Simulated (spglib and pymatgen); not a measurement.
Space group P2₁ (No. 4); a = 7.764 Å, b = 8.245 Å, c = 10.403 Å, α = γ = 90.00°, β = 109.57°

```json
[
 {"atom": "Rb", "site": "2a", "symmetry": "1", "x": "0.2003", "y": "0.7386", "z": "0.0404"},
 {"atom": "Rb", "site": "2a", "symmetry": "1", "x": "0.7141", "y": "0.2398", "z": "0.4194"},
 {"atom": "Fe", "site": "2a", "symmetry": "1", "x": "0.2077", "y": "0.2451", "z": "0.7905"},
 {"atom": "I", "site": "2a", "symmetry": "1", "x": "0.3753", "y": "0.2491", "z": "0.0570"},
 {"atom": "I", "site": "2a", "symmetry": "1", "x": "0.4166", "y": "0.2512", "z": "0.6378"},
 {"atom": "I", "site": "2a", "symmetry": "1", "x": "0.9904", "y": "0.9904", "z": "0.7307"},
 {"atom": "I", "site": "2a", "symmetry": "1", "x": "0.0170", "y": "0.9944", "z": "0.2760"}
]
```

Question: Expand the sites to the full conventional cell.

Answer: 14 atoms, in fractional coordinates:

| atom | x | y | z |
|---|---|---|---|
| Rb | 0.2003 | 0.7386 | 0.0404 |
| Rb | 0.7997 | 0.2386 | 0.9596 |
| Rb | 0.2859 | 0.7398 | 0.5806 |
| Rb | 0.7141 | 0.2398 | 0.4194 |
| Fe | 0.2077 | 0.2451 | 0.7905 |
| Fe | 0.7923 | 0.7451 | 0.2095 |
| I | 0.3753 | 0.2491 | 0.0570 |
| I | 0.6247 | 0.7491 | 0.9430 |
| I | 0.4167 | 0.2512 | 0.6378 |
| I | 0.5833 | 0.7512 | 0.3622 |
| I | 0.0096 | 0.4904 | 0.2693 |
| I | 0.9904 | 0.9904 | 0.7307 |
| I | 0.0170 | 0.9944 | 0.2760 |
| I | 0.9830 | 0.4944 | 0.7240 |

Coordinates from mp-568928 of the Materials Project (computed, not measured). (spglib and pymatgen; tolerance 0.01 Å.)
